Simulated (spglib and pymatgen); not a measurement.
Film: GaPt3, Pm-3m (No. 221), a = b = c = 3.9099 Å, α = β = γ = 90.00°.

Substrate: TiO2, P4₂/mnm (No. 136), a = b = 4.5998 Å, c = 2.9592 Å, α = β = γ = 90.00°; face (001).

Problem. Find a small coincidence cell for low-index faces of GaPt3 on TiO2 (001), and its misfit.

Solution. Several could match; the one computed here: lattice matching after Zur and McGill, cells up to 250 Å², about 3 % in length and 1 % in angle, strain as put on the film; geometry alone, chemistry at the interface ignored.

```csv
film face,film meshes,substrate meshes,area (Å²),side 1 (Å),side 2 (Å),angle (°),strain 1 (%),strain 2 (%)
(001),13,9,190.4,13.80,13.80,90.0,-2.1,-2.1
(110),10,10,211.6,13.01,16.58,78.7,+0.3,-2.7
(111),none,–,–,–,–,–,–,–
(211),none,–,–,–,–,–,–,–
```

TiO2: Coordinates from mp-2657 of the Materials Project (computed, not measured).

The structure is the DFT-relaxed one (GGA, GGA+U or r2SCAN) of Materials Project entry mp-11407. Analysis: spglib and pymatgen, 0.01 Å.
